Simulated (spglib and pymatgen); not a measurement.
Sr2SnSe3F2 in Pnma

```cif
data_F8Se12Sn4Sr8
_chemical_formula_sum 'Sr8 Sn4 Se12 F8'
_space_group_name_H-M_alt 'Pnma'
_space_group_IT_number 62
_space_group_name_Hall '-P 2ac 2n'
_cell_length_a 6.19838
_cell_length_b 19.73560
_cell_length_c 6.19249
_cell_angle_alpha 90.000
_cell_angle_beta 90.000
_cell_angle_gamma 90.000
loop_
_atom_site_label
_atom_site_type_symbol
_atom_site_symmetry_multiplicity
_atom_site_Wyckoff_symbol
_atom_site_fract_x
_atom_site_fract_y
_atom_site_fract_z
_atom_site_occupancy
Sr1 Sr 8 d 0.24579 0.56953 0.49528 1
Sn1 Sn 4 c 0.14605 0.25000 0.58038 1
Se1 Se 8 d 0.25721 0.13057 0.48737 1
Se2 Se 4 c 0.23346 0.25000 0.99282 1
F1 F 8 d 0.49873 0.00067 0.25331 1
```

Problem. How many optical modes are there at Γ, of which symmetry, and which show in IR and Raman spectra?

Solution. Point group mmm, 32 atoms in the primitive cell, 96 modes. Γ = 13Ag + 11B1g + 13B2g + 11B3g + 11Au + 13B1u + 11B2u + 13B3u. Acoustic: B1u + B2u + B3u. IR active: 12B1u + 10B2u + 12B3u. Raman active: 13Ag + 11B1g + 13B2g + 11B3g. Silent: 11Au. (Labels as in phonopy's character tables, standard setting.)

Problem. State what symmetry allows for the dielectric, piezoelectric and elastic tensors.

Solution. 
```
Item                                                                                    Value
------------------------  -------------------------------------------------------------------
Point group                                                                               mmm
Centre of inversion                                                                       yes
Chiral (Sohncke) group                                                                     no
Spontaneous polarisation                                                            forbidden
Dielectric tensor                                       3 independent; non-zero ε11, ε22, ε33
Piezoelectric tensor                                                                 all zero
Elastic tensor            9 independent; non-zero C11, C12, C13, C22, C23, C33, C44, C55, C66
```

(Cartesian frame: a along x, b in the xy plane; Voigt indices.)

Coordinates from mp-17057 of the Materials Project (computed, not measured). Worked out with spglib and pymatgen to 0.01 Å.
